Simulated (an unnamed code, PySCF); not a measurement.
Caution: the restricted solution is unstable towards spin-unrestricted or complex orbitals, so a lower solution exists and this singlet may not be the ground state. This singlet is an excited state, 0.19 eV above the relaxed triplet at the level frozen-core CCSD(T)/cc-pVTZ // B3LYP-D3(BJ)/def2-TZVP (unnamed code).

B3LYP has the VWN-RPA correlation part, as in Gaussian. 

# C₂H₄, SMILES `[CH]C` (excited singlet) (charge 0, multiplicity 1)

Computed with PySCF with B3LYP-D3(BJ)/def2-TZVP.

```
Quantity                              Result
-------------  -----------------------------
HOMO                                -6.09 eV
dipole moment                         2.46 D
HOMO–LUMO gap                        3.63 eV
LUMO                                -2.47 eV
total energy                     -78.5058 Ha
cost           around 7 core-seconds (rough)
```

```xyz
6

C      0.9186    -0.5298     0.3334
C     -0.3791     0.0824     0.1212
H      1.6426     0.0481    -0.2737
H     -1.1691    -0.2188     0.8104
H     -0.5489    -0.5165    -0.8140
H     -0.4640     1.1347    -0.1774
```
Charge 0, spin multiplicity 1.
